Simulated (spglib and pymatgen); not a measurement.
The cell below is in an arbitrary setting: basis, origin, orientation and order of atoms are not standard.

```yaml
crystal:
  lattice:
    - [-14.86352, 6.10706, -4.52523]
    - [-6.50579, -6.49886, 7.78391]
    - [-13.59946, 2.13862, 3.28688]
  atoms:
    - { symbol: Cd, position: [0.17566, 0.82605, 0.01682] }
    - { symbol: Cd, position: [0.46730, 0.82627, 0.85432] }
    - { symbol: Cd, position: [0.69160, 0.05057, 0.01787] }
    - { symbol: Cd, position: [0.60874, 0.05057, 0.30478] }
    - { symbol: Cd, position: [0.38444, 0.82627, 0.14123] }
    - { symbol: Cd, position: [0.57945, 0.43842, 0.33407] }
    - { symbol: Cd, position: [0.96730, 0.82627, 0.55837] }
    - { symbol: Cd, position: [0.07945, 0.43842, 0.24217] }
    - { symbol: Cd, position: [0.53802, 0.43842, 0.57955] }
    - { symbol: Cd, position: [0.67566, 0.82605, 0.97937] }
    - { symbol: Cd, position: [0.90039, 0.05078, 0.14227] }
    - { symbol: Cd, position: [0.49659, 0.43842, 0.82503] }
    - { symbol: Cd, position: [0.10874, 0.05057, 0.60073] }
    - { symbol: Cd, position: [0.03802, 0.43842, 0.07955] }
    - { symbol: Cd, position: [0.19160, 0.05057, 0.72192] }
    - { symbol: Cd, position: [0.88444, 0.82627, 0.43718] }
    - { symbol: Cd, position: [0.99659, 0.43842, 0.91693] }
    - { symbol: Cd, position: [0.28802, 0.43842, 0.36700] }
    - { symbol: Cd, position: [0.78802, 0.43842, 0.79209] }
    - { symbol: Cd, position: [0.40039, 0.05078, 0.17973] }
    - { symbol: Cu, position: [0.11847, 0.76887, 0.77880] }
    - { symbol: Cu, position: [0.28802, 0.43842, 0.71940] }
    - { symbol: Cu, position: [0.28802, 0.43842, 0.16288] }
    - { symbol: Cu, position: [0.95757, 0.10797, 0.38030] }
    - { symbol: Cu, position: [0.61847, 0.76887, 0.38895] }
    - { symbol: Cu, position: [0.78802, 0.43842, 0.43970] }
    - { symbol: Cu, position: [0.45757, 0.10797, 0.77015] }
    - { symbol: Cu, position: [0.78802, 0.43842, 0.99621] }
```

Task: Determine the space group and list the independent atoms.

Result: Hexagonal, point group 6/mmm, Pearson symbol hP28; the primitive cell holds 28 atoms. Sites, in one of the equivalent choices of origin:

Space group P6₃/mmc (No. 194); a = b = 8.172 Å, c = 8.853 Å, α = β = 90.00°, γ = 120.00°

```csv
atom,site,symmetry,x,y,z
Cd,12k,.m.,0.4081,0.2041,0.0414
Cd,6h,mm2,0.0749,0.5375,0.2500
Cd,2a,-3m.,0.0000,0.0000,0.0000
Cu,6h,mm2,0.1101,0.2203,0.2500
Cu,2d,-6m2,0.6667,0.3333,0.2500
```

Structure: Materials Project mp-30696, relaxed with DFT. Worked out with spglib and pymatgen to 0.01 Å.
